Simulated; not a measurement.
## What CaSiS3 (built on the sites of a database entry of CaSnO3) distorts into

Aim: this structure of CaSiS3 (built on the sites of a database entry of CaSnO3) is to be tested for unstable modes, and one is followed downhill.

Calculated with an electronic-structure code; DFT LDA, scalar-relativistic, plane waves, PAW.

The structure was built from a prototype and need not be the compound's stable phase.

## 1. The structure

It takes space group Pm-3m (No. 221, cubic). Conventional cell: a = 4.989 Å, b = 4.989 Å, c = 4.989 Å, α = 90.00°, β = 90.00°, γ = 90.00°. Ca has 6 S at 2.49 Å nearest. Nearest to Si lie 12 S at 3.53 Å. S has 2 Ca at 2.49 Å nearest. Farther neighbours and most contacts between anions are not listed.

Coordinates:

```cif
data_structure
_symmetry_space_group_name_H-M 'Pm-3m'
_symmetry_Int_Tables_number 221
_cell_length_a 4.9888
_cell_length_b 4.9888
_cell_length_c 4.9888
_cell_angle_alpha 90.000
_cell_angle_beta 90.000
_cell_angle_gamma 90.000
_cell_volume 124.17
loop_
_atom_site_label
_atom_site_type_symbol
_atom_site_symmetry_multiplicity
_atom_site_Wyckoff_symbol
_atom_site_fract_x
_atom_site_fract_y
_atom_site_fract_z
_atom_site_occupancy
Ca1 Ca 1 b 0.50000 0.50000 0.50000 1
Si1 Si 1 a 0.00000 0.00000 0.00000 1
S1 S 3 c 0.00000 0.50000 0.50000 1
```

## 2. Phonons on a q mesh

The cell comes from relaxations at this level that are not shown. Stability and thermal properties need the whole zone. Linear response on a 2×2×2 q mesh gives force constants as far as a supercell of that size would.

input.yaml reads:

```yaml
crystal:
  lattice:
    - [4.9888460449, 0.0, 0.0]
    - [0.0, 4.9888460449, 0.0]
    - [0.0, 0.0, 4.9888460449]
  atoms:
    - { symbol: Ca, position: [0.5, 0.5, 0.5] }
    - { symbol: Si, position: [0.0, 0.0, 0.0] }
    - { symbol: S, position: [0.0, 0.5, 0.5] }
    - { symbol: S, position: [0.5, 0.0, 0.5] }
    - { symbol: S, position: [0.5, 0.5, 0.0] }
kpoints:
  mp_grid: { grid: [6, 6, 6] }
hamiltonian:
  xc: lda
scf:
  occupations: { method: methfessel_paxton, width: 0.15 }
output:
  eigenvalues: true
phonons:
  method: dfpt
  qmesh: [2, 2, 2]
  temperatures: { t_max: 1000, t_step: 50 }
  qpath:
    path:
      - [[0.0, 0.0, 0.0], [0.0, 0.5, 0.0], [0.5, 0.5, 0.0], [0.0, 0.0, 0.0], [0.5, 0.5, 0.5], [0.0, 0.5, 0.0]]
      - [[0.5, 0.5, 0.5], [0.5, 0.5, 0.0]]
    npoints: 10
```

Command:

```
dft run input.yaml --threads 4 --pin off --max-ram 7168MiB --backend cpu --events-out ev --progress --plain --runs-dir out
```

Numbers of over 12 decimals in the logs are rounded to 6 here.

The log of the run:

```text
Engine: dft, aarch64-unknown-linux-gnu
Pseudopotentials: kind: paw
Pseudopotential: Ca, paw, valence charge 10, recommended cutoff 420 eV (normal), Ca.paw
Pseudopotential: Si, paw, valence charge 4, recommended cutoff 420 eV (normal), Si.paw
Pseudopotential: S, paw, valence charge 6, recommended cutoff 420 eV (normal), S.paw
Functional definition: SPW92
  exchange = slater_x
  correlation = pw_c
Crystal: 5 atoms, lattice volume = 124.165 Å³
Basis set: ecut = 420 eV, 2469 PW (Γ), exchange–correlation on 72×72×72 points (8 copies of the dense FFT grid, shifted against one another)
Bands: 21, of which v1, the nominal top of the filled ones, is band 16 counted from 1 (15 counted from 0)
Symmetry: 48 space group operations
k-points: 20 of 216
Non-local potential: Ca, projectors of the file, l = 0: 3, l = 1: 2, l = 2: 2
Non-local potential: Si, projectors of the file, l = 0: 2, l = 1: 2, l = 2: 2
Non-local potential: S, projectors of the file, l = 0: 2, l = 1: 2, l = 2: 2
PAW form: soft (Blöchl's): semilocal exchange-correlation on the pseudo side does not see the compensation charge
PAW frozen core: Ca, regenerated for the run's functional, and the local potential with it (the file was generated under x = pbe(κ = 0.804, μ = 0.219515), c = pbe(β = 0.066725))
PAW frozen core: Si, regenerated for the run's functional, and the local potential with it (the file was generated under x = pbe(κ = 0.804, μ = 0.219515), c = pbe(β = 0.066725))
PAW frozen core: S, regenerated for the run's functional, and the local potential with it (the file was generated under x = pbe(κ = 0.804, μ = 0.219515), c = pbe(β = 0.066725))
PAW one-centre angular grid: Ca, 110 points (default); XC on 64 Gauss nodes
PAW one-centre angular grid: Si, 110 points (default); XC on 64 Gauss nodes
PAW one-centre angular grid: S, 110 points (default); XC on 64 Gauss nodes
Initial density: superposition of atomic densities (neutral atoms: chi_scale 0, normalization atom), corrected by the library's trained network
Initial wavefunctions: pseudopotential atomic-orbital guess
Functional: x = slater, c = lda
SCF iter   1: F=—  HF=-4987.778749 eV  |F-HF|=—  |Δ(HF+E_count)|=         —  Δρ=5.21e-3  dr2=2.93e-2  ethr=1.77e-3  ⟨swp⟩=9.2  Hψ=2486  notcnv=0
preconditioner: auto → Kerker (q_TF=auto, 2.176 Å⁻¹)  [metal: Δε(μ)=0.064 eV  Ē_g=6.403 eV  σ=0.150 eV  W_gap=0.33  n_scr=18 (ndim 8)  ℏωp=16.3 eV  f_vac=0.000  D(μ)=5.23/eV (n_scr^D=32)]
SCF iter   2: F=—  HF=-4987.772921 eV  |F-HF|=—  |Δ(HF+E_count)|=   5.83e-3  S|Δr|=    0.00e0  Δρ=2.93e-3  dr2=1.09e-2  ethr=9.15e-5  ⟨swp⟩=1.4  Hψ=588  notcnv=0
SCF iter   3: F=—  HF=-4987.769800 eV  |F-HF|=—  |Δ(HF+E_count)|=   3.12e-3  S|Δr|=    0.00e0  Δρ=5.08e-4  dr2=2.99e-4  ethr=3.40e-5  ⟨swp⟩=2.3  Hψ=625  notcnv=0
SCF iter   4: F=—  HF=-4987.769757 eV  |F-HF|=—  |Δ(HF+E_count)|=   4.24e-5  S|Δr|=    0.00e0  Δρ=1.48e-4  dr2=3.50e-5  ethr=9.34e-7  ⟨swp⟩=2.7  Hψ=704  notcnv=0
SCF iter   5: F=—  HF=-4987.769748 eV  |F-HF|=—  |Δ(HF+E_count)|=   8.88e-6  S|Δr|=    0.00e0  Δρ=4.86e-5  dr2=4.25e-6  ethr=1.09e-7  ⟨swp⟩=2.0  Hψ=707  notcnv=0
SCF iter   6: F=—  HF=-4987.769747 eV  |F-HF|=—  |Δ(HF+E_count)|=   1.04e-6  S|Δr|=    0.00e0  Δρ=6.99e-6  dr2=1.16e-7  ethr=1.33e-8  ⟨swp⟩=2.4  Hψ=649  notcnv=0
SCF iter   7: F=—  HF=-4987.769748 eV  |F-HF|=—  |Δ(HF+E_count)|=   2.96e-7  S|Δr|=    0.00e0  Δρ=2.03e-6  dr2=8.80e-9  ethr=3.62e-10  ⟨swp⟩=2.1  Hψ=720  notcnv=0
SCF iter   8: F=—  HF=-4987.769748 eV  |F-HF|=—  |Δ(HF+E_count)|=   1.14e-9  S|Δr|=    0.00e0  Δρ=3.76e-7  dr2=3.22e-10  ethr=2.75e-11  ⟨swp⟩=2.2  Hψ=671  notcnv=0
SCF iter   9: F=—  HF=-4987.769748 eV  |F-HF|=—  |Δ(HF+E_count)|=  1.05e-10  S|Δr|=    0.00e0  Δρ=9.73e-8  dr2=1.78e-11  ethr=1.00e-12  ⟨swp⟩=2.0  Hψ=595  notcnv=0
SCF iter  10: F=-4987.769748 eV  HF=-4987.769748 eV  |F-HF|=1.82e-12  |Δ(HF+E_count)|=  3.64e-12  S|Δr|=    0.00e0  Δρ=1.66e-8  dr2=2.74e-13  ethr=1.00e-12  ⟨swp⟩=5.1  Hψ=1700  notcnv=0
SCF 1 converged in 10 iterations: F = -4987.769748 eV  dr2 = 2.74e-13
  greatest PAW one-centre occupation: 0.996 electrons in one spin orbital (limit 2), on the Ca atom at site 0 (counted from 0), in its partial waves of l = 0
Initial density: read from a saved state, or passed on in memory by an earlier SCF of this step, an earlier step, the calling program or the single point that the run made first
iter 1 solved again at ethr=1.13e-7 eV; its pass at ethr=3.10e-3 eV (dr2=3.61e-5 eV) is discarded
SCF iter   1: F=—  HF=-4987.769748 eV  |F-HF|=—  |Δ(HF+E_count)|=         —  Δρ=4.16e-7  dr2=2.05e-10  ethr=1.13e-7  ⟨swp⟩=3.0  Hψ=3686  notcnv=0
eigensolver tolerance schedule: the retry pair's looser diagonalisation over-reported the residual by 176274.15 of it (diagonalisation noise at an unbounded share of the residual, at the tolerance the schedule requests for it); recorded, not acted on — ethr = c·dr2/N_el stays at c = 1.0e-1
preconditioner: auto → Kerker (q_TF=auto, 2.176 Å⁻¹)  [metal: Δε(μ)=0.036 eV  Ē_g=6.403 eV  σ=0.150 eV  W_gap=0.20  n_scr=18 (ndim 8)  ℏωp=16.3 eV  f_vac=0.000  D(μ)=6.20/eV (n_scr^D=56)]
SCF iter   2: F=—  HF=-4987.769748 eV  |F-HF|=—  |Δ(HF+E_count)|=   1.15e-7  S|Δr|=    0.00e0  Δρ=2.07e-7  dr2=4.52e-11  ethr=1.00e-12  ⟨swp⟩=3.6  Hψ=1102  notcnv=0
SCF iter   3: F=—  HF=-4987.769748 eV  |F-HF|=—  |Δ(HF+E_count)|=  1.55e-11  S|Δr|=    0.00e0  Δρ=1.35e-7  dr2=1.92e-11  ethr=1.00e-12  ⟨swp⟩=4.9  Hψ=1279  notcnv=0
SCF iter   4: F=-4987.769748 eV  HF=-4987.769748 eV  |F-HF|=3.64e-12  |Δ(HF+E_count)|=  3.64e-12  S|Δr|=    0.00e0  Δρ=7.07e-8  dr2=5.69e-12  ethr=1.00e-12  ⟨swp⟩=2.5  Hψ=829  notcnv=0
SCF 2 converged in 4 iterations: F = -4987.769748 eV  dr2 = 5.69e-12
phonons: the bands overlap, so this run is a metal and interpolates without the dipole-dipole term. If the crystal is really an insulator or semiconductor, its LO-TO splitting is missing
NSCF: frozen V_eff on 20 k-points
WARN: eigensolver did not converge in 6 slots of this pass, the one above among them; of largest residual over every band (k=7): 1 band(s) unlocked (lowest unlocked band 20, counted from 0; max residual 1.42e-4 eV among the unlocked bands, 1.42e-4 eV over every band); of lowest unlocked band (k=4): band 20
NSCF: frozen V_eff on 64 k-points
DFPT response loops at q = (0, 0, 0) (fractional): preconditioner auto → Kerker (q_TF=auto, 2.176 Å⁻¹) (partly filled bands, converged f_vac=0.000); β = 1.00, the filter's whole step (`scf.mixing.beta` (0.50) is not read by the response loops under this deck's `scf.mixing.preconditioner`; to damp them name `kerker` or `kerker_dos`, under which they read `scf.mixing.beta`, and type it under 1.00, their step now; both keys bind the ground state too); Broyden in place of MSR1
NSCF: frozen V_eff on 128 k-points
DFPT response loops at q = (0, 0, -0.5) (fractional): mixed as the last ones told, above
NSCF: frozen V_eff on 128 k-points
DFPT response loops at q = (0, -0.5, -0.5) (fractional): mixed as the last ones told, above
NSCF: frozen V_eff on 128 k-points
DFPT response loops at q = (-0.5, -0.5, -0.5) (fractional): mixed as the last ones told, above
SCF converged after 10 iterations
Stability not checked: this state was not tested for a lower state beside it, because cold or Methfessel-Paxton smearing, or corrected tetrahedra, fill the levels in a way that the test cannot read (fill_not_monotonic; see scf.lower_state_search)
Free energy (F): -4987.769748 eV
Harris-Foulkes:  -4987.769748 eV  (|F-HF|=1.82e-12)
Internal energy: -4987.765004 eV  (E = F + TS)
E sigma→0 (E₀):  -4987.768562 eV
Entropy (-TS):   -0.004744 eV (-0.949 meV/atom)
Fermi energy:    3.777398 eV
--- Per-component energies (eV) ---
  E_band       = -168.904024
  E_kinetic    = 631.611176
  E_local      = -1494.763054  (includes V_loc(G=0)·N_el)
  E_nonlocal   = 183.734267
  E_hartree    = 533.919764
  E_xc         = -473.715878
  E_vxc        = -473.517534  (∫ρ·V_xc dr)
  E_paw        = -3007.080672  (= ΣΔE_a)
  E_vpaw       = -83.808417  (= ΣTr[D̂ρ^β])
  E_aug_tail   = 0.000008  (compensation charges beyond the density's cutoff)
  E_ewald      = -1362.297704
  E_core_change = 0.827089  (= ΣΔE_core)
  E_smearing   = -0.004744  (= −TS)
  E_closure    = -0.000000  (closes the sum)
  Σ components = -4987.769748   (vs F -4987.769748, Δ=0.00e0)
--- Band table (eV; the first three rows and the last of 20) ---
  k-point 0: bands = [... 12 lower, 3.2318, 3.2318, 3.9817, 3.9817, 3.9817, 6.0537, 6.0537, 6.0537, ... 1 higher]
  k-point 1: bands = [... 12 lower, 3.0549, 3.1003, 3.5695, 3.9141, 3.9141, 5.5968, 5.8745, 5.8745, ... 1 higher]
  k-point 2: bands = [... 12 lower, 2.5597, 2.8640, 3.0016, 3.9330, 3.9330, 4.7429, 5.5287, 5.5287, ... 1 higher]
  k-point 19: bands = [... 12 lower, 2.3746, 2.3746, 4.3307, 4.3307, 4.3307, 6.0013, 6.0013, 6.0013, ... 1 higher]
--- Phonons (Γ-DFPT): 4 representative perturbations + reference (Σ response iterations 12) ---
  ASR residual: 1.176e-5 → 0.000e0 eV/Å²; symmetrization residual: 7.974e-7 eV/Å²
  ASR residual per site (eV/Å²): 1.18e-5 2.80e-6 6.90e-6 6.90e-6 6.90e-6
  Γ frequencies (cm⁻¹): -238.82 -238.82 -238.82 -146.87 -146.87 -146.87 -93.92 -93.92 -93.92 0.00 0.00 0.00 475.75 475.75 475.75
--- Phonons (arbitrary-q DFPT): 4 irreducible q on the 2×2×2 mesh ---
  q = [0.0000, 0.0000, 0.0000] (star 1, of the zone-centre solve; hermiticity 1.04e-7, symmetrization 3.39e-14): -238.82 -238.82 -238.82 -146.87 -146.87 -146.87 -93.92 -93.92 -93.92 -0.00 -0.00 0.00 475.75 475.75 475.75
  q = [0.0000, 0.0000, -0.5000] (star 3, 9 solved perturbations in 504 linear systems a pass and spin channel, the states on 64 of 216 k-point pairs; hermiticity 2.39e-7, symmetrization 4.29e-14): -221.26 -221.26 -186.53 -159.16 -144.90 -139.59 -139.59 -110.63 -110.63 -87.80 -87.80 305.25 350.76 474.18 474.18
  q = [0.0000, -0.5000, -0.5000] (star 3, 9 solved perturbations in 504 linear systems a pass and spin channel, the states on 64 of 216 k-point pairs; hermiticity 1.30e-7, symmetrization 1.72e-14): -223.41 -223.41 -173.18 -164.47 -154.92 -154.92 -119.47 -119.47 -110.17 -105.74 297.54 297.54 360.47 360.93 473.06
  q = [-0.5000, -0.5000, -0.5000] (star 1, 4 solved perturbations in 184 linear systems a pass and spin channel, the states on 64 of 216 k-point pairs; hermiticity 7.67e-9, symmetrization 2.06e-13): -239.04 -239.04 -239.04 -170.72 -170.72 -170.72 -50.85 -50.85 -50.85 293.15 293.15 293.15 363.40 373.50 373.50
  sum rule: each row above includes the acoustic sum rule's correction from the zone centre's row sums; it moved no ω² by more than (0.28 cm⁻¹)²
  mesh force constants: q→R imaginary residual 3.98e-18; ASR residual 1.176e-5 → 0.000e0 eV/Å²; symmetrization residual 2.309e-14 eV/Å²
  interpolated dispersion: 62 rows × 15 modes
  density of states and harmonic sums: on the 14×14×14 q-mesh, interpolated from the force constants of a 2×2×2 supercell (no non-analytic term)
  largest difference from the sums on the solved wave vectors: F 1.91e-1 eV, S 2.69e-4 and C_V 8.21e-5 eV/K
  zero-point energy: 0.107460 eV/cell   skipped modes (ω ≤ 0): 1161, of them read as no rigid motion or as one in doubt: 1158 (9.596e0 modes/cell left out, lowest -239.04 cm⁻¹)   left out of the sums: 6.40e-1 of the cell's modes: C_V's classical limit lies that fraction below 3 k_B per atom; for a crystal, a wire or a layer, F and S can be off by more, and a phonons.interpolated_qmesh denser along its periods is the remedy for the sampling
```

Wall time 91 s (4 threads of Arm Neoverse V2, shared host); peak memory 0.76 GiB.

This step gave:

* volume per atom: 24.83 Å³
* gap on the k-mesh: 0 eV
* sum-rule residual before enforcement: 1.18e-5 eV/Å²
* lowest frequency on the path: -239.0 cm⁻¹
* point group: m-3m
* highest frequency on the path or at a solved wavevector: 475.8 cm⁻¹
* highest optical mode at the zone centre (no LO-TO term): 475.8 cm⁻¹
* lowest optical zone-centre mode: -238.8 cm⁻¹
* lowest mode on the q mesh (acoustic modes at Γ apart): -239.0 cm⁻¹

Frequencies (cm⁻¹) solved at each irreducible wavevector; negative means imaginary. Frequencies by wavevector, by row:

| q in reciprocal lattice units | star | mode 1 | mode 2 | mode 3 | mode 4 | mode 13 | mode 14 | mode 15 |
| --- | --- | --- | --- | --- | --- | --- | --- | --- |
| 0 0 0 | 1 | -238.8 | -238.8 | -238.8 | -146.9 | 475.8 | 475.8 | 475.8 |
| 0 0 -0.5 | 3 | -221.3 | -221.3 | -186.5 | -159.2 | 350.8 | 474.2 | 474.2 |
| 0 -0.5 -0.5 | 3 | -223.4 | -223.4 | -173.2 | -164.5 | 360.5 | 360.9 | 473.1 |
| -0.5 -0.5 -0.5 | 1 | -239 | -239 | -239 | -170.7 | 363.4 | 373.5 | 373.5 |

Interpolated from a 2×2×2 q mesh. Phonon branches along the path, in cm⁻¹:

| point | branch 1 | branch 2 | branch 3 | branch 4 | branch 12 | branch 13 | branch 14 | branch 15 |
| --- | --- | --- | --- | --- | --- | --- | --- | --- |
| Γ | -239 | -239 | -239 | -147 | 0 | 476 | 476 | 476 |
| halfway | -230 | -230 | -213 | -168 | 167 | 438 | 475 | 475 |
| X | -221 | -221 | -186 | -159 | 305 | 351 | 474 | 474 |
| halfway | -220 | -205 | -199 | -180 | 301 | 356 | 439 | 474 |
| M | -223 | -223 | -173 | -164 | 298 | 360 | 361 | 473 |
| halfway | -224 | -218 | -202 | -170 | 162 | 438 | 438 | 474 |
| Γ | -239 | -239 | -239 | -147 | 0 | 476 | 476 | 476 |
| halfway | -224 | -224 | -184 | -170 | 160 | 438 | 439 | 439 |
| R | -239 | -239 | -239 | -171 | 293 | 363 | 374 | 374 |
| halfway | -225 | -215 | -207 | -177 | 298 | 361 | 439 | 440 |
| X | -221 | -221 | -186 | -159 | 305 | 351 | 474 | 474 |
| jump to R | -239 | -239 | -239 | -171 | 293 | 363 | 374 | 374 |
| halfway | -230 | -230 | -214 | -169 | 295 | 364 | 367 | 440 |
| M | -223 | -223 | -173 | -164 | 298 | 360 | 361 | 473 |

Symmetry leaves 4 wavevectors to solve. The lowest mode among them, the acoustic zeros apart, lies at q = (-0.5, -0.5, -0.5) and is imaginary, 239.0i cm⁻¹, so the energy falls along it.

## 3. The mode frozen in, largest atomic shift 0 Å

The mode followed lies at q = (-0.5, -0.5, -0.5) with frequency 239.0i cm⁻¹ and is 3-fold degenerate, the softest among the wavevectors solved. At small amplitude the distorted cell has space group no. 166 by a symmetry search on the positions. The undistorted cell that holds it gives the zero of energy on the same k mesh.

System of this step: CaSiS3 (built on the sites of a database entry of CaSnO3). It takes space group Pm-3m (No. 221, cubic). Conventional cell: a = 4.989 Å, b = 4.989 Å, c = 4.989 Å, α = 90.00°, β = 90.00°, γ = 90.00°. Nearest to Ca lie 6 S at 2.49 Å. Nearest to Si lie 12 S at 3.53 Å. S has 2 Ca at 2.49 Å nearest. Farther neighbours and most contacts between anions are not listed.

input.yaml reads:

```yaml
crystal:
  lattice:
    - [4.9888460449, 4.9888460449, 0.0]
    - [4.9888460449, 0.0, 4.9888460449]
    - [4.9888460449, 0.0, -4.9888460449]
  atoms:
    - { symbol: Ca, position: [0.5, 0.25, 0.75] }
    - { symbol: Ca, position: [0.5, 0.75, 0.25] }
    - { symbol: Si, position: [0.0, 0.0, 0.0] }
    - { symbol: Si, position: [0.0, 0.5, 0.5] }
    - { symbol: S, position: [0.5, 0.0, 0.5] }
    - { symbol: S, position: [0.5, 0.5, 0.0] }
    - { symbol: S, position: [0.0, 0.5, 0.0] }
    - { symbol: S, position: [0.0, 0.0, 0.5] }
    - { symbol: S, position: [0.5, 0.0, 0.0] }
    - { symbol: S, position: [0.5, 0.5, 0.5] }
kpoints:
  mp_grid: { grid: [6, 6, 6] }
hamiltonian:
  xc: lda
scf:
  occupations: { method: methfessel_paxton, width: 0.15 }
output:
  forces: true
  stress: true
  eigenvalues: true
```

The log of the run:

```text
[...]
Crystal: 10 atoms, lattice volume = 248.331 Å³
Basis set: ecut = 420 eV, 4909 PW (Γ)
Bands: 42, of which v1, the nominal top of the filled ones, is band 32 counted from 1 (31 counted from 0)
Symmetry: 96 space group operations
[...]
k-points: 16 of 216
[...]
k-point 0: bands = [... 28 lower, 3.9667, 3.9667, 3.9667, 4.3380, 4.3380, 4.3380, 6.0043, 6.0043, ... 6 higher]
  k-point 1: bands = [... 28 lower, 3.7279, 3.8513, 3.8513, 4.1736, 4.1736, 4.2474, 5.5884, 5.6263, ... 6 higher]
  k-point 2: bands = [... 28 lower, 3.4736, 3.6681, 3.6681, 3.8178, 3.8178, 4.0160, 4.6681, 4.8645, ... 6 higher]
  k-point 15: bands = [... 28 lower, 2.7276, 3.3050, 3.3243, 3.3838, 3.7484, 4.0087, 4.5799, 4.7801, ... 6 higher]
[key lines of the parts left out:]
SCF converged after 7 iterations
Free energy (F): -9975.490115 eV
Fermi energy:    3.735883 eV
P = ⅓ Tr σ = -0.0885 GPa (-0.885 kbar)
```

Elapsed: 2.5 s, on 4 threads; peak memory 0.61 GiB; 9.2 s of CPU time.

Numbers from this step:

```
pressure                         : -0.08849 GPa
energy from the undistorted cell : 0 meV/atom
```

The run ends at a pressure of -0.09 GPa.

## 4. The mode frozen in, largest atomic shift 0.6 Å

The atoms are moved along the unstable eigenvector, the largest shift by 0.6 Å, with the cell fixed.

input.yaml reads:

```yaml
crystal:
  lattice:
    - [4.9888460449, 4.9888460449, 0.0]
    - [4.9888460449, 0.0, 4.9888460449]
    - [4.9888460449, 0.0, -4.9888460449]
  atoms:
    - { symbol: Ca, position: [0.5, 0.25, 0.75] }
    - { symbol: Ca, position: [0.5, 0.75, 0.25] }
    - { symbol: Si, position: [0.0694369316, -0.0347184658, -0.1041553974] }
    - { symbol: Si, position: [-0.0694369316, 0.5347184658, 0.6041553974] }
    - { symbol: S, position: [0.4695038223, 0.0, 0.5304961777] }
    - { symbol: S, position: [0.5304961777, 0.5, -0.0304961777] }
    - { symbol: S, position: [0.0, 0.5, -0.0304961777] }
    - { symbol: S, position: [0.0, 0.0, 0.5304961777] }
    - { symbol: S, position: [0.5304961777, -0.0304961777, -0.0304961777] }
    - { symbol: S, position: [0.4695038223, 0.5304961777, 0.5304961777] }
kpoints:
  mp_grid: { grid: [6, 6, 6] }
hamiltonian:
  xc: lda
scf:
  occupations: { method: methfessel_paxton, width: 0.15 }
output:
  forces: true
  stress: true
  eigenvalues: true
```

The log of the run:

```text
[...]
Crystal: 10 atoms, lattice volume = 248.331 Å³
Basis set: ecut = 420 eV, 4909 PW (Γ)
Bands: 42, of which v1, the nominal top of the filled ones, is band 32 counted from 1 (31 counted from 0)
Symmetry: 12 space group operations
[...]
k-points: 32 of 216
[...]
k-point 0: bands = [... 28 lower, 3.8907, 3.9156, 3.9156, 3.9357, 3.9357, 4.3366, 6.5548, 6.5548, ... 6 higher]
  k-point 1: bands = [... 28 lower, 3.6595, 3.7692, 3.7692, 3.7925, 3.7925, 4.2620, 6.3792, 6.4937, ... 6 higher]
  k-point 2: bands = [... 28 lower, 3.2252, 3.4641, 3.4641, 3.5285, 3.5285, 4.0925, 5.7139, 5.8391, ... 6 higher]
  k-point 31: bands = [... 28 lower, 2.7914, 2.9327, 3.1422, 3.5508, 3.6867, 3.7808, 5.7144, 5.7363, ... 6 higher]
[key lines of the parts left out:]
SCF converged after 8 iterations
Free energy (F): -9978.322579 eV
Fermi energy:    3.651496 eV
P = ⅓ Tr σ = 0.5815 GPa (5.815 kbar)
```

The job ended after 4.9 s (4 threads; peak memory 0.7 GiB; 19 s of CPU time).

Numbers from this step:

| Item | Value |
| --- | --- |
| pressure | 0.5815 GPa |
| energy from the undistorted cell | -283.2 meV/atom |

The energy, extrapolated to zero smearing, is -283.19 meV/atom against the undistorted cell.

The run ends at a pressure of 0.58 GPa, with forces up to 2.8 eV/Å.

[end of part 1 of 3]

[Logs are printed without paths, hosts, clocks, repeated set-up lines and the standing remarks that a program may print on its own settings, such as how far it seeks lower states.]

[Hosts, paths, dates, database ids (printed as entryN), source tags and the programs' standing remarks are cut or masked in the printed files.]
